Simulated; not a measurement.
# 1T-GeClBr monolayer in a perpendicular field, part 2 of 4

Aim: how the 1T-GeClBr monolayer screens a field along its normal, and what the field does to its bands. A positive field points along +c.

Plane-wave DFT, PBEsol-D3(BJ), built-in PAW (the session's first sound run).

So far. Step 2 (Relaxing the slab): The lattice constant a goes from 3.164 to 3.863 Å.

## (3) Single point, field 0, start network

A sawtooth potential applies the field, turning back in the middle of the vacuum. With the dipole correction the typed value is the field outside the slab. The induced dipole is small, so the SCF threshold is tight.

The cell differs from the one that the last finished run ended in (c 36.384 → 21.103 Å).

Contents of input.yaml:

```yaml
crystal:
  lattice:
    - [3.8632160802, 0.0, 0.0]
    - [-1.9316080401, 3.3456432657, 0.0]
    - [0.0, 0.0, 21.1034282058]
  atoms:
    - { symbol: Br, position: [0.6666666667, 0.3333333333, 0.4264709938] }
    - { symbol: Ge, position: [0.0, 0.0, 0.5049953907] }
    - { symbol: Cl, position: [0.3333333333, 0.6666666667, 0.5735290062] }
kpoints:
  mp_grid: { grid: [18, 18, 1] }
  band_path:
    path: [[0, 0, 0], [0.5, 0, 0], [0.33333333, 0.33333333, 0], [0, 0, 0]]
    npoints: 16
hamiltonian:
  xc: pbesol
  dispersion: d3bj
scf:
  occupations: { method: fermi_dirac, width: 0.05 }
  convergence: { dr2_threshold: 1.0e-10 }
efield:
  axis: 3
  dipole_correction: true
  ramp_position: 0.97
  ramp_width: 0.06
  amplitude: 0
output:
  dos: { projected: true, e_range: [-6, 5] }
  bader: true
  write_potential: true
  write_density: true
  volumetric_format: npy
  elf: true
```

Run with:

```
$ dft run input.yaml --threads 2 --pin off --max-ram 3072MiB --backend cpu --events-out ev --progress --plain --runs-dir out
```

Numbers of over 12 decimals in the logs are rounded to 6 here.

Log:

```text
[...]
Crystal: 3 atoms, lattice volume = 272.761 Å³
Basis set: ecut = 420 eV, 5387 PW (Γ)
Bands: 18, of which v1, the nominal top of the filled ones, is band 14 counted from 1 (13 counted from 0)
Symmetry: 6 space group operations
[...]
k-points: 37 of 324 (time reversal used)
[...]
SCF iter   1: F=—  HF=-8053.107748 eV  |F-HF|=—  |Δ(HF+E_count)|=         —  Δρ=1.62e-3  dr2=1.69e-2  ethr=1.77e-3  p=-0.017 e·Å  D=-1.16e-2 V/Å  ΔV_dip=0.24 eV  dr2_dipole=1.65e-4  V_vac-E_F(+/−)=5.57/5.32 eV  ⟨swp⟩=7.4  Hψ=4017  notcnv=0
efield: sawtooth ramp at fractional position 0.9700 (set: `efield.ramp_position`, or a place that a band, a saddle search or an elastic batch's reference lends), width 0.0600; the density the first Hamiltonian is built on has a dipole p = -0.017 e·Å; the dipole correction subtracts the counter field D = -1.16e-2 V/Å, which shifts the + side's vacuum level by +0.24 eV against the − side's; the planar-averaged density in the ramp window peaks in size at 8.9e-6 e/Å³
[...]
SCF iter   2: F=—  HF=-8053.107249 eV  |F-HF|=—  |Δ(HF+E_count)|=   4.98e-4  Δρ=1.21e-3  dr2=1.62e-2  ethr=6.03e-5  p=-0.006 e·Å  D=-4.16e-3 V/Å  ΔV_dip=0.09 eV  dr2_dipole=2.86e-3  V_vac-E_F(+/−)=5.31/5.22 eV  ⟨swp⟩=2.8  Hψ=1491  notcnv=0
[...]
SCF iter  10: F=-8053.104748 eV  HF=-8053.104748 eV  |F-HF|=1.18e-11  |Δ(HF+E_count)|=  6.13e-10  Δρ=5.48e-8  dr2=8.10e-12  ethr=1.00e-12  p=-0.020 e·Å  D=-1.33e-2 V/Å  ΔV_dip=0.28 eV  dr2_dipole=6.39e-13  V_vac-E_F(+/−)=5.38/5.10 eV  ⟨swp⟩=4.9  Hψ=2036  notcnv=0
SCF 1 converged in 10 iterations: F = -8053.104748 eV  dr2 = 8.10e-12
[...]
NSCF: frozen V_eff on 49 k-points
efield: sawtooth ramp at fractional position 0.9700 (kept from the solve that this one continues, or follows in the run), width 0.0600; the density the first Hamiltonian is built on has a dipole p = -0.020 e·Å; the dipole correction subtracts the counter field D = -1.33e-2 V/Å, which shifts the + side's vacuum level by +0.28 eV against the − side's; the planar-averaged density in the ramp window peaks in size at 7.8e-6 e/Å³
WARN: The output density's exchange-correlation potential varies sharply where the density is thin. Do not read a vacuum level from v_tot or v_xc, or from such a field of the output density. On a cell that repeats whose density bears no net charge and no dipole along the vacuum's axis use v_es (v_loc + v_h of the components); under efield.dipole_correction with no amplitude use v_es + v_field, which holds any externa [...]
SCF converged after 10 iterations
Free energy (F): -8053.104748 eV
[...]
Internal energy: -8053.104748 eV  (E = F + TS)
E sigma→0 (E₀):  -8053.104748 eV
Fermi energy:    -2.238510 eV
Dipole field:    D = -0.013342 V/Å  (p = -0.020111 e·Å, saw-weighted, corrected)
Work function:   Φ+ = 5.3776 eV   Φ− = 5.0960 eV
Levels:          The Fermi level and band energies are counted from a zero that moves with the ramp; work functions are not
[...]
--- Band table (eV; the first three rows and the last of 37) ---
  k-point 0: bands = [... 10 lower, -5.5755, -4.7812, -4.7812, -4.0990, -1.0914, 0.2700, 0.2700, 2.4896]
  k-point 1: bands = [... 10 lower, -5.5668, -4.9485, -4.7922, -3.9650, -0.9603, 0.2189, 0.3069, 2.5432]
  k-point 2: bands = [... 10 lower, -5.5577, -5.2810, -4.8247, -3.7495, -0.6655, 0.1553, 0.4074, 2.6788]
  k-point 36: bands = [... 10 lower, -7.0383, -5.5711, -5.4256, -3.6647, 0.6446, 0.8238, 1.4166, 4.9250]
--- Bader charges: 3 sites ---
  site symbol  charge [e]  shift [e]
     0     Br     -0.4670     0.0001
     1     Ge      1.0257     0.0001
     2     Cl     -0.5587     0.0000
  estimated error of the sums over rays = 3.3e-4 e
```

Wall time 20 s (2 threads of Intel Xeon 6975P-C (Granite Rapids), shared host); peak memory 0.72 GiB.

In the SCF lines HF is the Harris–Foulkes energy and dr2 the Hartree energy of the density residual, in eV; the loop may stop once dr2 is under the threshold and the program's other checks hold. Hψ counts applications of the Hamiltonian.

This step gave:

```yaml
gap_on_the_k_mesh: 2.473 eV
dipole_along_the_normal: -0.02011 e·Å
gap_along_the_path: 2.461 eV
smallest_direct_gap_along_the_path: 3.001 eV
step_between_the_vacuum_levels: 0.2816 eV
ionisation_energy_upper_face: 6.692 eV
electron_affinity_upper_face: 4.231 eV
ionisation_energy_lower_face: 6.410 eV
gap_the_smaller_of_path_and_mesh: 2.461 eV
```

Running mean over a fixed 2.8 Å (it still follows the layers) of the planar mean; the ramp of the sawtooth is left out. Table of electron's electrostatic potential energy less the Fermi level by z:

| z (Å) | electron's electrostatic potential energy less the Fermi level (eV) |
| --- | --- |
| 3.0 | 5.10 |
| 3.5 | 5.10 |
| 4.0 | 5.10 |
| 4.5 | 5.10 |
| 5.0 | 5.09 |
| 5.5 | 5.09 |
| 6.0 | 5.07 |
| 6.5 | 4.95 |
| 7.0 | 4.38 |
| 7.5 | 2.47 |
| 8.0 | 0.0664 |
| 8.5 | -1.53 |
| 9.0 | -3.11 |
| 9.5 | -4.90 |
| 10.0 | -5.50 |
| 10.5 | -4.83 |
| 11.0 | -4.44 |
| 11.5 | -3.98 |
| 12.0 | -2.29 |
| 12.5 | -0.336 |
| 13.0 | 1.29 |
| 13.5 | 3.11 |
| 14.0 | 4.67 |
| 14.5 | 5.25 |
| 15.0 | 5.35 |
| 15.5 | 5.37 |
| 16.0 | 5.38 |
| 16.5 | 5.38 |
| 17.0 | 5.38 |
| 17.5 | 5.38 |
| 18.0 | 5.38 |

The density of states has structure finer than the step of the table below, so its rows give means over 0.25 eV, whole bins alone (the curve runs from -6 to 3.13 eV). Peaks (eV: height): -4.240: 6.22, -3.330: 10.0, -3.190: 25.6, -1.450: 6.87, 3.020: 9.47.

Table of density of states by energy, zero at the Fermi level of the run, which the smearing sets inside the gap; means over each step:

```
energy (eV)  density of states (states/eV a cell)
      -5.75                                 0.581
      -5.50                                  2.31
      -5.25                                  1.91
      -5.00                                  1.98
      -4.75                                  2.18
      -4.50                                  2.86
      -4.25                                  4.74
      -4.00                                  2.68
      -3.75                                  1.95
      -3.50                                  2.32
      -3.25                                  9.44
      -3.00                                  4.85
      -2.75                                  2.20
      -2.50                                 0.637
      -2.25                                     0
      -2.00                                 0.707
      -1.75                                  1.72
      -1.50                                  4.17
      -1.25                                 0.933
      -1.00                                     0
      -0.75                                     0
      -0.50                                     0
      -0.25                                     0
       0.00                                     0
       0.25                                     0
       0.50                                     0
       0.75                                     0
       1.00                                     0
       1.25                                 0.146
       1.50                                 0.260
       1.75                                 0.571
       2.00                                  1.96
       2.25                                  2.14
       2.50                                  2.93
       2.75                                  3.44
       3.00                                  5.12
```

Projected DOS per atom over height of the atomic layer and energy from the Fermi level. Layers: Br Ge Cl from below.

Values in states/eV, 22 rows by 3 columns, each cell a mean:
```
0.66 3.26 0.60
0.38 2.11 0.32
0.30 1.45 0.24
0.07 0.43 0.05
0.02 0.12 0.01
0.00 0.00 0.00
0.00 0.00 0.00
0.00 0.00 0.00
0.00 0.00 0.00
0.00 0.00 0.00
0.46 0.32 0.38
1.18 0.84 1.02
0.21 0.16 0.18
0.44 0.02 0.03
2.49 0.09 0.96
3.45 0.14 2.71
0.42 0.23 1.22
1.12 0.69 2.13
0.77 0.63 1.42
0.55 0.50 0.91
0.70 0.68 0.94
0.18 0.18 0.20
```
Columns: height of the atomic layer (Å) from 9 to 12.1 (not evenly spaced); rows upwards: energy from the Fermi level (eV) from -5.96 to 3.13.

Electronic bands along the path, in eV, zero at the Fermi level of the run, which the smearing sets inside the gap:

| point | band 11 | band 12 | band 13 | band 14 | band 15 | band 16 | band 17 | band 18 |
| --- | --- | --- | --- | --- | --- | --- | --- | --- |
| Γ | -3.34 | -2.54 | -2.54 | -1.86 | 1.15 | 2.51 | 2.51 | 4.73 |
| halfway | -3.88 | -3.22 | -2.74 | -1.44 | 1.90 | 3.00 | 3.02 | 5.41 |
| M | -4.23 | -3.19 | -2.93 | -2.06 | 2.09 | 3.25 | 3.40 | 5.00 |
| halfway | -4.38 | -3.26 | -3.16 | -1.62 | 2.66 | 3.03 | 3.47 | 5.70 |
| K | -4.80 | -3.33 | -3.19 | -1.43 | 2.88 | 3.06 | 3.66 | 7.16 |
| halfway | -3.71 | -3.27 | -2.96 | -1.34 | 2.44 | 2.62 | 3.19 | 5.73 |
| Γ | -3.34 | -2.54 | -2.54 | -1.86 | 1.15 | 2.51 | 2.51 | 4.73 |

The electronic bands as a text plot (rows in eV, shown from -5.7 to 4.7 only):

```
    4.5 |+                                                      +
    4.1 |
    3.6 |                        +++++++++++++++
    3.2 |          ++++++++++++++++++++++++++++ +++++++++
    2.8 |  ++++++++               ++++++++++++++++++++   ++++++
    2.3 |+++++++               +++                  +++++++++++++
    1.9 |      ++++++++++++++++                          +++
    1.5 |  ++++                                             +++
    1.0 |++                                                    ++
    0.6 |
    0.2 |
   -0.3 |
   -0.7 |
   -1.1 |                                          *******
   -1.6 |  *************          *****************       *****
   -2.0 |**             **********                             **
   -2.4 |********                                         *******
   -2.9 |  **    ****************              ***********  ***
   -3.3 |********************************************************
   -3.8 |  **********                              ****  ******
   -4.2 |      **   ****************           ****   ******
   -4.6 |        ***            ***************  ********
   -5.1 |           **              ****************
   -5.5 |             **************************
         Γ                   M           K                      Γ
```

Electrostatic potential energy in the ca plane at fractional y = 0.000, with atoms of Ge within 0.2 Å of it. With pseudopotentials it is smooth inside the atoms' cores, unlike the true potential.

Values in eV, 6 rows by 16 columns, each cell a mean:
```
  3   3   3   3   3   3   2  -1 -23 -23  -1   3   3   3   3   3
  3   3   3   3   3   3   2  -1  -7  -7   0   3   3   3   3   3
  3   3   3   3   3   3   0  -3   0   0  -1   2   3   3   3   3
  3   3   3   3   3   3   1  -2  -1  -1  -1   2   3   3   3   3
  3   3   3   3   3   3   2   0 -12 -12   0   3   3   3   3   3
  3   3   3   3   3   3   2  -1 -24 -24  -2   3   3   3   3   3
```
Columns run along c (16.0 Å, from fractional 0.09 to 0.84 of the cell; values clipped at the 3rd and 97th percentile), rows up along a (3.9 Å). Atoms in or near the plane, at fractional coordinates: Ge at (0.50, 0.00).

Valence density in the ca plane at fractional y = 0.000, with atoms of Ge within 0.2 Å of it. It is the smooth field of the valence electrons, not physical close to the nuclei.

Values in e/Å³, 6 rows by 16 columns, each cell a mean:
```
 0  0  0  0  0  0  0  8  0  0  0  0  0  0  0  0
 0  0  0  0  0  0  0  0  0  0  0  0  0  0  0  0
 0  0  0  0  0  0  0  0  0  0  0  0  0  0  0  0
 0  0  0  0  0  0  0  0  0  0  0  0  0  0  0  0
 0  0  0  0  0  0  0  1  0  0  0  0  0  0  0  0
 0  0  0  0  0  0  1 16  1  0  0  0  0  0  0  0
```
Columns run along c (16.0 Å, from fractional 0.16 to 0.92 of the cell), rows up along a (3.9 Å). Atoms in or near the plane, at fractional coordinates: Ge at (0.50, 0.00).

ELF in the ca plane at fractional y = 0.000, with atoms of Ge within 0.2 Å of it. It is the smooth field of the valence electrons, not physical close to the nuclei.

Ten even steps from '0' (0.00) to '9' (0.80), each cell a mean:
```
00000000000000000000135201452000000000000000
00000000000000000011124544531100000000000000
00000000000000001356543444333432100000000000
00000000000000014689874211357875310000000000
00000000000000025899996201489986410000000000
00000000000000024799985211378986310000000000
00000000000000013578753332246654200000000000
00000000000000000233333455432221000000000000
00000000000000000000134423542000000000000000
00000000000000000000135100353000000000000000
```
Columns run along c (16.0 Å, from fractional 0.09 to 0.84 of the cell), rows up along a (3.9 Å). Atoms in or near the plane, at fractional coordinates: Ge at (0.50, 0.00).

The gap is 2.46 eV, with the valence edge 6.69 eV and the conduction edge 4.23 eV under the upper vacuum level.

## (4) Atoms held, field 0.1 V/Å

Changes to input.yaml since step 3:

```diff
@@ -23,8 +23,6 @@
   dipole_correction: true
-  ramp_position: 0.97
-  ramp_width: 0.06
-  amplitude: 0
+  ramp_position: 0.9393
+  ramp_width: 0.1128
+  amplitude: 0.1
 output:
-  dos: { projected: true, e_range: [-6, 5] }
-  bader: true
   write_potential: true
@@ -32,2 +30 @@
   volumetric_format: npy
-  elf: true
```

Log:

```text
[...]
Crystal: 3 atoms, lattice volume = 272.761 Å³
Basis set: ecut = 420 eV, 5387 PW (Γ)
Bands: 18, of which v1, the nominal top of the filled ones, is band 14 counted from 1 (13 counted from 0)
Symmetry: 6 space group operations
[...]
k-points: 37 of 324 (time reversal used)
[...]
--- Band table (eV; the first three rows and the last of 37) ---
  k-point 0: bands = [... 10 lower, -5.5703, -4.7938, -4.7938, -4.1014, -1.0920, 0.2709, 0.2709, 2.2242]
  k-point 1: bands = [... 10 lower, -5.5625, -4.9603, -4.8043, -3.9671, -0.9608, 0.2192, 0.3077, 2.2730]
  k-point 2: bands = [... 10 lower, -5.5527, -5.2921, -4.8356, -3.7508, -0.6654, 0.1541, 0.4082, 2.4045]
  k-point 36: bands = [... 10 lower, -7.0368, -5.5647, -5.4337, -3.6644, 0.6431, 0.8235, 1.4170, 4.9125]
[key lines of the parts left out:]
SCF converged after 11 iterations
Free energy (F): -8053.104387 eV
Fermi energy:    -2.238970 eV
Dipole field:    D = 0.008554 V/Å  (p = 0.012895 e·Å, saw-weighted, corrected)
```

Run time: 12 s. Hardware: 2 threads; peak memory 0.67 GiB.

The dipole is 0.0129 e·Å, 0.0330 e·Å from its value without field, and the gap 2.461 eV.

## (5) Single point, field -0.1 V/Å

Changes to input.yaml since step 4:

```diff
@@ -25,3 +25,3 @@
   ramp_width: 0.1128
-  amplitude: 0.1
+  amplitude: -0.1
 output:
```

Log:

```text
[...]
Crystal: 3 atoms, lattice volume = 272.761 Å³
Basis set: ecut = 420 eV, 5387 PW (Γ)
Bands: 18, of which v1, the nominal top of the filled ones, is band 14 counted from 1 (13 counted from 0)
Symmetry: 6 space group operations
[...]
k-points: 37 of 324 (time reversal used)
[...]
--- Band table (eV; the first three rows and the last of 37) ---
  k-point 0: bands = [... 10 lower, -5.5796, -4.7669, -4.7669, -4.0945, -1.0892, 0.2709, 0.2709, 2.4920]
  k-point 1: bands = [... 10 lower, -5.5698, -4.9349, -4.7784, -3.9609, -0.9582, 0.2202, 0.3078, 2.5435]
  k-point 2: bands = [... 10 lower, -5.5616, -5.2677, -4.8120, -3.7463, -0.6641, 0.1577, 0.4084, 2.6758]
  k-point 36: bands = [... 10 lower, -7.0381, -5.5756, -5.4156, -3.6632, 0.6477, 0.8257, 1.4179, 4.9258]
[key lines of the parts left out:]
SCF converged after 11 iterations
Free energy (F): -8053.108409 eV
Fermi energy:    -2.236324 eV
Dipole field:    D = -0.035228 V/Å  (p = -0.053102 e·Å, saw-weighted, corrected)
```

It took 13 s on 2 threads; peak memory 0.68 GiB.

The dipole is -0.0531 e·Å, -0.0330 e·Å from its value without field, and the gap 2.461 eV.

## (6) Single point, field 0.5 V/Å

Changes to input.yaml since step 5:

```diff
@@ -23,5 +23,5 @@
   dipole_correction: true
-  ramp_position: 0.9393
-  ramp_width: 0.1128
-  amplitude: -0.1
+  ramp_position: 0.8619
+  ramp_width: 0.2676
+  amplitude: 0.5
 output:
```

Log:

```text
[...]
Crystal: 3 atoms, lattice volume = 272.761 Å³
Basis set: ecut = 420 eV, 5387 PW (Γ)
Bands: 18, of which v1, the nominal top of the filled ones, is band 14 counted from 1 (13 counted from 0)
Symmetry: 6 space group operations
[...]
k-points: 37 of 324 (time reversal used)
[...]
--- Band table (eV; the first three rows and the last of 37) ---
  k-point 0: bands = [... 10 lower, -5.5670, -4.8562, -4.8562, -4.1191, -1.1079, 0.2626, 0.2626, 1.0073]
  k-point 1: bands = [... 10 lower, -5.5613, -5.0179, -4.8644, -3.9846, -0.9763, 0.2053, 0.2993, 1.0558]
  k-point 2: bands = [... 10 lower, -5.5497, -5.3431, -4.8901, -3.7659, -0.6786, 0.1302, 0.3997, 1.1898]
  k-point 36: bands = [... 10 lower, -7.0433, -5.5488, -5.4767, -3.6747, 0.6239, 0.8087, 1.4068, 4.7007]
[key lines of the parts left out:]
SCF converged after 12 iterations
Free energy (F): -8053.135984 eV
Fermi energy:    -2.252882 eV
Dipole field:    D = 0.096313 V/Å  (p = 0.145180 e·Å, saw-weighted, corrected)
```

The job ended after 13 s (2 threads; peak memory 0.66 GiB).

The dipole is 0.145 e·Å, 0.165 e·Å from its value without field, and the gap 2.458 eV.

## (7) Atoms held, field -0.3 V/Å

Changes to input.yaml since step 6:

```diff
@@ -23,6 +23,8 @@
   dipole_correction: true
-  ramp_position: 0.8619
-  ramp_width: 0.2676
-  amplitude: 0.5
+  ramp_position: 0.9359
+  ramp_width: 0.1196
+  amplitude: -0.3
 output:
+  dos: { projected: true, e_range: [-6, 5] }
+  bader: true
   write_potential: true
@@ -30 +32,2 @@
   volumetric_format: npy
+  elf: true
```

Log:

```text
[...]
Crystal: 3 atoms, lattice volume = 272.761 Å³
Basis set: ecut = 420 eV, 5387 PW (Γ)
Bands: 18, of which v1, the nominal top of the filled ones, is band 14 counted from 1 (13 counted from 0)
Symmetry: 6 space group operations
[...]
k-points: 37 of 324 (time reversal used)
[...]
k-point 2: bands = [... 10 lower, -5.5750, -5.2447, -4.7910, -3.7438, -0.6663, 0.1569, 0.4058, 1.9805]
  k-point 36: bands = [... 10 lower, -7.0425, -5.5882, -5.3997, -3.6645, 0.6490, 0.8247, 1.4161, 4.8814]
--- Bader charges: 3 sites ---
  site symbol  charge [e]  shift [e]
     0     Br     -0.4523     0.0001
     1     Ge      1.0238     0.0001
     2     Cl     -0.5715     0.0000
  estimated error of the sums over rays = 3.3e-4 e
[key lines of the parts left out:]
SCF converged after 11 iterations
Free energy (F): -8053.125628 eV
Fermi energy:    -2.236433 eV
Dipole field:    D = -0.078999 V/Å  (p = -0.119081 e·Å, saw-weighted, corrected)
```

Wall time 23 s (2 threads); peak memory 0.67 GiB.

The dipole is -0.119 e·Å, -0.0990 e·Å from its value without field, and the gap 2.460 eV.

[end of part 2 of 4]

[Logs are printed without paths, hosts, clocks, repeated set-up lines and the standing remarks that a program may print on its own settings, such as how far it seeks lower states.]

[Hosts, paths, dates, database ids (printed as entryN), source tags and the programs' standing remarks are cut or masked in the printed files.]

[Maps of the electrostatic potential energy from the program leave out the sawtooth potential of an applied field or a dipole correction, so their vacuum need not be flat; planar profiles and work functions include it.]

[The density of states shown here was stored with 400 of the rows of the run's finer table, so its peaks can read low, often by over a quarter, or be missed, and its means over a window can be off by a tenth or more.]
